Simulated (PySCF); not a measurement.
C$_{3}$H$_{12}$BN, charge -1, doublet, at the geometry of the source list (a state made from the parent by changing its charge; the spin is typed, not shown lowest) (in this run its highest filled SCF level lies above zero, so its values depend strongly on the basis, on diffuse functions most of all). Base run: PBE/6-31G in PySCF.

Geometry (Å):
```xyz
17

B      0.7375     1.0352     0.9847
H      1.9045     0.9240     0.7722
H      0.3239     2.1163     0.7025
H      0.4429     0.7095     2.0922
C      0.2837     0.3170    -1.4104
N     -0.0200    -0.0281    -0.0268
C     -1.4608     0.0408     0.1864
C      0.4484    -1.3807     0.2510
H     -0.1971    -0.3796    -2.1067
H      1.3609     0.2913    -1.5615
H     -0.0631     1.3276    -1.6155
H     -1.6859    -0.2135     1.2200
H     -1.9929    -0.6474    -0.4803
H     -1.8051     1.0568     0.0048
H     -0.0461    -2.1119    -0.3986
H      1.5239    -1.4300     0.0949
H      0.2453    -1.6273     1.2911
```
Charge -1, spin multiplicity 2.
Orbitals are unrestricted.
All else is at PySCF's defaults.

The base run was repeated with changes; each row names its change, and settings that it needs were set with it.

| change | basis functions | E (Eh) | HOMO (eV) |
|---|---|---|---|
| base | 69 | -200.65644 | 5.60 |
| basis = cc-pVDZ-DK; relativity = spin-free X2C; nucleus = Gaussian (with nucmod='G') | 130 | -200.81636 | 4.67 |
| basis = ANO-RCC-VDZP; relativity = spin-free X2C | 130 | -200.93694 | 2.74 |
| basis = ANO-RCC-VDZP; relativity = none | 130 | -200.84920 | 2.74 |
| basis = jorge-DZP-DKH; relativity = spin-free X2C | 135 | -200.81975 | 4.49 |
| basis = jorge-DZP-DKH; relativity = none | 135 | -200.73675 | 4.49 |
| basis = jorge-DZP-DKH; relativity = spin-free X2C; nucleus = Gaussian (with nucmod='G') | 135 | -200.81974 | 4.49 |
| basis = cc-pVDZ-DK; relativity = none | 130 | -200.73202 | 4.67 |
| basis = cc-pVDZ-DK; relativity = spin-free X2C | 130 | -200.81638 | 4.67 |
| basis = ANO-RCC-VDZP; relativity = spin-free X2C; nucleus = Gaussian (with nucmod='G') | 130 | -200.93692 | 2.74 |

Absolute energies of different levels of theory aren't comparable as measures of quality.

Open shells are given as the SCF converged; they aren't shown to be the lowest states, and a large step between rows can be another state.

Basis sets contracted for a relativistic Hamiltonian are a mismatch without it, so the rows without relativity aren't non-relativistic limits. No row has spin-orbit coupling; sets with core potentials leave out the core electrons.
